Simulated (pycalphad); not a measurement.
All values are pycalphad results on the COST 507 light-alloy database (1999) (1 atm), not direct measurements. These are 1990s assessments: newer ones move some temperatures and phases. Phase fractions are per mole of atoms.

Problem. Give the equilibrium state of Sn-0.05693Al (wt.%) at 370 K.

Solution. BCT_A5, fraction 0.999, with 0.03 Al wt.%; FCC_A1, fraction 0.001, with >99.99 Al wt.%.

FCC_A1 is fcc; BCT_A5 is bct (Sn).
